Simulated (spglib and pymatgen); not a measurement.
```cif
data_Br48Rb16Sb8
_chemical_formula_sum 'Rb16 Sb8 Br48'
_space_group_name_H-M_alt 'I41/a :1'
_space_group_IT_number 88
_space_group_name_Hall 'I 4bw -1bw'
_cell_length_a 10.98287
_cell_length_b 10.98287
_cell_length_c 22.24696
_cell_angle_alpha 90.000
_cell_angle_beta 90.000
_cell_angle_gamma 90.000
loop_
_space_group_symop_operation_xyz
  'x, y, z'
  '-y, x+1/2, z+1/4'
  '-x+1/2, -y+1/2, z+1/2'
  'y+1/2, -x, z+3/4'
  '-x, -y+1/2, -z+1/4'
  'y, -x, -z'
  'x+1/2, y, -z+3/4'
  '-y+1/2, x+1/2, -z+1/2'
  'x+1/2, y+1/2, z+1/2'
  '-y+1/2, x, z+3/4'
  '-x, -y, z'
  'y, -x+1/2, z+1/4'
  '-x+1/2, -y, -z+3/4'
  'y+1/2, -x+1/2, -z+1/2'
  'x, y+1/2, -z+1/4'
  '-y, x, -z'
loop_
_atom_site_label
_atom_site_type_symbol
_atom_site_symmetry_multiplicity
_atom_site_Wyckoff_symbol
_atom_site_fract_x
_atom_site_fract_y
_atom_site_fract_z
_atom_site_occupancy
Rb1 Rb 16 f 0.23196 0.24964 0.12717 1
Sb1 Sb 4 b 0.00000 0.00000 0.50000 1
Sb2 Sb 4 a 0.00000 0.00000 0.00000 1
Br1 Br 16 f 0.24235 0.02576 0.49990 1
Br2 Br 16 f 0.25039 0.01280 0.00318 1
Br3 Br 8 e 0.00000 0.00000 0.37988 1
Br4 Br 8 e 0.00000 0.00000 0.12416 1
```

Question: Which lines does a powder of this crystal give with Cu Kα radiation (λ = 1.54184 Å)?

Answer: Simulated powder pattern, Cu Kα, λ = 1.54184 Å (kinematic, ideal powder, no thermal factors, no anomalous dispersion; the 30 strongest lines at most, above 1 %, up to 2θ = 90°):

```json
[
 {"2θ (°)": "13.91", "d (Å)": "6.368", "I/Imax (%)": "34", "hkl": "(112)"},
 {"2θ (°)": "15.93", "d (Å)": "5.562", "I/Imax (%)": "4.5", "hkl": "(004)"},
 {"2θ (°)": "16.14", "d (Å)": "5.491", "I/Imax (%)": "8.3", "hkl": "(200)"},
 {"2θ (°)": "22.76", "d (Å)": "3.908", "I/Imax (%)": "8.9", "hkl": "(204)"},
 {"2θ (°)": "22.90", "d (Å)": "3.883", "I/Imax (%)": "5.4", "hkl": "(220)"},
 {"2θ (°)": "26.64", "d (Å)": "3.346", "I/Imax (%)": "4.9", "hkl": "(116)"},
 {"2θ (°)": "26.89", "d (Å)": "3.315", "I/Imax (%)": "16", "hkl": "(312)+(132)"},
 {"2θ (°)": "28.03", "d (Å)": "3.184", "I/Imax (%)": "100", "hkl": "(224)"},
 {"2θ (°)": "32.19", "d (Å)": "2.781", "I/Imax (%)": "38", "hkl": "(008)"},
 {"2θ (°)": "32.61", "d (Å)": "2.746", "I/Imax (%)": "68", "hkl": "(400)"},
 {"2θ (°)": "35.41", "d (Å)": "2.535", "I/Imax (%)": "5.7", "hkl": "(316)+(136)"},
 {"2θ (°)": "40.14", "d (Å)": "2.247", "I/Imax (%)": "4.9", "hkl": "(424)+(244)"},
 {"2θ (°)": "42.76", "d (Å)": "2.115", "I/Imax (%)": "6.0", "hkl": "(512)+(152)"},
 {"2θ (°)": "46.48", "d (Å)": "1.954", "I/Imax (%)": "49", "hkl": "(408)"},
 {"2θ (°)": "46.79", "d (Å)": "1.942", "I/Imax (%)": "22", "hkl": "(440)"},
 {"2θ (°)": "48.60", "d (Å)": "1.873", "I/Imax (%)": "4.0", "hkl": "(3 1 10)+(1 3 10)"},
 {"2θ (°)": "49.05", "d (Å)": "1.857", "I/Imax (%)": "5.9", "hkl": "(352)+(532)"},
 {"2θ (°)": "54.65", "d (Å)": "1.679", "I/Imax (%)": "3.7", "hkl": "(356)+(536)"},
 {"2θ (°)": "54.88", "d (Å)": "1.673", "I/Imax (%)": "14", "hkl": "(2 2 12)+(165)"},
 {"2θ (°)": "55.43", "d (Å)": "1.658", "I/Imax (%)": "22", "hkl": "(624)+(264)"},
 {"2θ (°)": "57.93", "d (Å)": "1.592", "I/Imax (%)": "23", "hkl": "(448)"},
 {"2θ (°)": "67.35", "d (Å)": "1.390", "I/Imax (%)": "4.1", "hkl": "(0 0 16)"},
 {"2θ (°)": "68.33", "d (Å)": "1.373", "I/Imax (%)": "6.1", "hkl": "(800)"},
 {"2θ (°)": "74.93", "d (Å)": "1.267", "I/Imax (%)": "8.7", "hkl": "(6 2 12)+(2 6 12)"},
 {"2θ (°)": "75.40", "d (Å)": "1.261", "I/Imax (%)": "3.4", "hkl": "(664)"},
 {"2θ (°)": "76.85", "d (Å)": "1.240", "I/Imax (%)": "10", "hkl": "(4 0 16)"},
 {"2θ (°)": "77.55", "d (Å)": "1.231", "I/Imax (%)": "8.4", "hkl": "(808)"},
 {"2θ (°)": "77.78", "d (Å)": "1.228", "I/Imax (%)": "7.8", "hkl": "(840)+(480)"},
 {"2θ (°)": "85.99", "d (Å)": "1.130", "I/Imax (%)": "7.4", "hkl": "(4 4 16)"},
 {"2θ (°)": "86.68", "d (Å)": "1.123", "I/Imax (%)": "12", "hkl": "(848)+(488)"}
]
```

The structure is the DFT-relaxed one (GGA, GGA+U or r2SCAN) of Materials Project entry mp-568477. Analysis: spglib and pymatgen, 0.01 Å.
